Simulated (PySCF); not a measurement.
Tautomers of Oc1ccccn1. Gas-phase values, no solvent. One relaxed conformer stands for each flexible species; it need not be the lowest. Strings in code marks are SMILES.

The LUMO from two functionals at the same geometries (PBE0-D4/def2-SVP), both in PySCF: PBE-D3(BJ)/def2-TZVP and B3LYP-D3(BJ)/def2-TZVP. B3LYP has the VWN-RPA correlation part, as in Gaussian. 

```tsv
species	PBE-D3(BJ)/def2-TZVP (eV)
`Oc1ccccn1` (H–O–C–N torsion 0°)	-1.71
`O=C1CC=CC=N1`	-3.36
`c1cc([nH]cc1)=O`	-2.15
```

Q: What does B3LYP-D3(BJ)/def2-TZVP give for each?

A: 
- `Oc1ccccn1` (H–O–C–N torsion 0°): -1.00
- `O=C1CC=CC=N1`: -2.66
- `c1cc([nH]cc1)=O`: -1.48
Over these rows, drawn at random from the members with no instability flagged (it was tested for open shells, ions and some series alone), PBE minus B3LYP-D3(BJ): mean -0.69 eV, from -0.71 eV to -0.67 eV.
